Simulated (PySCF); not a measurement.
A run for PySCF: R-B3LYP/3-21G on C2H6BBr (SMILES CCBBr), a point of a torsion scan.

```python
from pyscf import gto, scf, dft, mp
from pyscf.data.elements import chemcore

mol = gto.M(
    atom='''
    C    -1.22571535    0.51471142   -0.19063532
    C     0.05769115   -0.32301353   -0.04807081
    B     0.55088123   -0.63414719    1.41067757
    Br    2.10255758   -1.64283255    1.64829647
    H    -1.62921072    0.78594153    0.78200832
    H    -1.99494688   -0.03544428   -0.72635400
    H    -1.03415812    1.43419877   -0.73764658
    H     0.87096037    0.16921750   -0.59541025
    H    -0.07062393   -1.27151399   -0.58397926
    H    -0.00652472   -0.26478466    2.37347231
    ''',
    basis='3-21g',
    charge=0, spin=0, verbose=3, max_memory=1800)
mf = dft.RKS(mol, xc='b3lyp')
mf.conv_tol = 1e-8
mf.max_cycle = 100
mf.kernel()
if not mf.converged:
    mf = mf.newton().run(mf.mo_coeff, mf.mo_occ)
```

Program output:

```
converged SCF energy = -2665.92463325191
```

The run converged.

Cost: around 8 core-seconds (rough).
